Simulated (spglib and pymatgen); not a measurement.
Re$_{3}$Os in P6₃/mmc

Space group P6₃/mmc (No. 194); a = b = 5.5310 Å, c = 4.4133 Å, α = β = 90.00°, γ = 120.00°

```tsv
atom	site	symmetry	x	y	z
Re	6h	mm2	0.1655	0.3309	0.2500
Os	2d	-6m2	0.6667	0.3333	0.2500
```

How many optical modes are there at Γ, of which symmetry, and which show in IR and Raman spectra?

Point group 6/mmm, 8 atoms in the primitive cell, 24 modes. Γ = A1g + A2g + 2B1g + E1g + 3E2g + 2A2u + B1u + B2u + 3E1u + E2u. Acoustic: A2u + E1u. IR active: A2u + 2E1u. Raman active: A1g + E1g + 3E2g. Silent: A2g + 2B1g + B1u + B2u + E2u. (Labels as in phonopy's character tables, standard setting.)

Coordinates from mp-867264 of the Materials Project (computed, not measured). Analysis: spglib and pymatgen, 0.01 Å.
